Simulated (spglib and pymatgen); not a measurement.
## CrAgSnS4 structure problem

An unreduced description of a crystal follows.

```cif
data_Ag2Cr2S8Sn2
_chemical_formula_sum 'Ag2 Cr2 S8 Sn2'
_space_group_name_H-M_alt 'P 1'
_space_group_IT_number 1
_cell_length_a 7.45661
_cell_length_b 7.35678
_cell_length_c 10.53007
_cell_angle_alpha 90.000
_cell_angle_beta 45.082
_cell_angle_gamma 119.558
loop_
_space_group_symop_operation_xyz
  'x, y, z'
loop_
_atom_site_label
_atom_site_type_symbol
_atom_site_fract_x
_atom_site_fract_y
_atom_site_fract_z
_atom_site_occupancy
Ag1 Ag 0.26121 0.23061 0.56632 1
Ag2 Ag 0.26121 0.73061 0.79668 1
Cr1 Cr 0.26121 0.98061 0.18150 1
Cr2 Cr 0.26121 0.48061 0.18150 1
S1 S 0.26121 0.49062 0.41150 1
S2 S 0.83437 0.51719 0.39996 1
S3 S 0.68805 0.44403 0.96304 1
S4 S 0.83437 0.01719 0.38988 1
S5 S 0.26121 0.97060 0.41150 1
S6 S 0.68805 0.94403 0.97312 1
S7 S 0.26121 0.47060 0.95150 1
S8 S 0.26121 0.99062 0.95150 1
Sn1 Sn 0.76121 0.48061 0.68150 1
Sn2 Sn 0.76121 0.98061 0.18150 1
```

Question: Determine the space group and list the independent atoms.

Answer: Orthorhombic, point group mmm, Pearson symbol oI28; the primitive cell holds 14 atoms. Sites, in one of the equivalent choices of origin:

Space group Imma (No. 74); a = 7.357 Å, b = 7.576 Å, c = 10.530 Å, α = 90.00°, β = 90.00°, γ = 90.00°

| atom | site | symmetry | x | y | z |
|---|---|---|---|---|---|
| Cr | 4c | .2/m. | 0.2500 | 0.2500 | 0.2500 |
| Ag | 4e | mm2 | 0.0000 | 0.2500 | 0.6348 |
| Sn | 4a | 2/m.. | 0.0000 | 0.0000 | 0.0000 |
| S | 8i | .m. | 0.2400 | 0.2500 | 0.0200 |
| S | 8h | m.. | 0.0000 | 0.0366 | 0.2450 |

The structure is the DFT-relaxed one (GGA, GGA+U or r2SCAN) of Materials Project entry mp-1226291. By spglib and pymatgen, symprec 0.01 Å.
